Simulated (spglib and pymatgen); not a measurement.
Total pair distribution g(r) of the ideal crystal, all pairs weighted alike, broadened by a Gaussian of σ = 0.08 Å:

```
r (Å) | g(r)
      2.3 |  0.00
      2.4 |  0.01
      2.5 | ## 0.34
      2.6 | ########### 1.78
      2.7 | ############ 1.94
      2.8 | ### 0.44
      2.9 |  0.02
      3.0 |  0.00
      3.1 |  0.02
      3.2 | ### 0.48
      3.3 | ################### 3.06
      3.4 | ############################## 4.75
      3.5 | ################ 2.55
      3.6 | ####### 1.13
      3.7 | ### 0.49
      3.8 | ###### 0.90
      3.9 | ############ 1.95
      4.0 | ########### 1.73
      4.1 | ##### 0.83
      4.2 | ############ 1.97
      4.3 | ############### 2.35
      4.4 | #### 0.61
      4.5 |  0.03
      4.6 |  0.00
      4.7 |  0.00
      4.8 |  0.03
      4.9 | ## 0.28
      5.0 | #### 0.66
      5.1 | ### 0.53
      5.2 | #### 0.71
      5.3 | #### 0.63
      5.4 | #### 0.59
      5.5 | ######## 1.25
      5.6 | ##### 0.86
      5.7 | # 0.19
      5.8 | #### 0.65
      5.9 | ############ 1.85
      6.0 | ############ 1.97
```

Q: Pick the candidate that matches the pair distribution.
A) La5Sn3I, P6₃/mcm (No. 193), a = b = 9.7869 Å, c = 7.1663 Å, α = β = 90.00°, γ = 120.00°
B) La7Os4C9, C2/m (No. 12), a = 12.0123 Å, b = 5.4374 Å, c = 11.9779 Å, α = γ = 90.00°, β = 110.84°
C) La5Sn3Br, P6₃/mcm (No. 193), a = b = 9.6999 Å, c = 7.0443 Å, α = β = 90.00°, γ = 120.00°
D) La5Sn3C, P6₃/mcm (No. 193), a = b = 9.5586 Å, c = 6.8782 Å, α = β = 90.00°, γ = 120.00°

A: D, La5Sn3C, P6₃/mcm (No. 193), a = b = 9.5586 Å, c = 6.8782 Å, α = β = 90.00°, γ = 120.00°

Other candidates: La5Sn3Br, DFT-relaxed, Materials Project mp-569350; La5Sn3I, DFT-relaxed, Materials Project mp-30211; La7Os4C9, DFT-relaxed, Materials Project mp-570292.

The structure is the DFT-relaxed one (GGA, GGA+U or r2SCAN) of Materials Project entry mp-1189433. Worked out with spglib and pymatgen to 0.01 Å.
